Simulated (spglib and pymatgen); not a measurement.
The cell below is in an arbitrary setting: basis, origin, orientation and order of atoms are not standard.

```
NbVCr
1.0
    2.46242     2.52027    -3.50740
   -2.46242     2.52027     3.50740
   -2.46242    -2.52027    10.52222
Cr Nb V
2 2 2
Cartesian
  1.94295   2.25363  -2.07491
 -0.51947   2.25363   4.93990
  0.71174   2.25363   0.54681
 -4.21310  -0.26664  12.84040
 -1.75068   0.99349   6.69360
  0.71174   0.99349   3.18620
```

Question: Find the space group, the conventional cell and the occupied Wyckoff positions.

Answer: Orthorhombic, point group mmm, Pearson symbol oI12; the primitive cell holds 6 atoms. Sites, in one of the equivalent choices of origin:

Space group Imma (No. 74); a = 4.925 Å, b = 5.041 Å, c = 7.015 Å, α = β = γ = 90.00°

| atom | site | symmetry | x | y | z |
|---|---|---|---|---|---|
| Nb | 4e | mm2 | 0.0000 | 0.2500 | 0.6237 |
| V | 4a | 2/m.. | 0.0000 | 0.0000 | 0.0000 |
| Cr | 4c | .2/m. | 0.2500 | 0.2500 | 0.2500 |

The structure is the DFT-relaxed one (GGA, GGA+U or r2SCAN) of Materials Project entry mp-1220374. (spglib and pymatgen; tolerance 0.01 Å.)
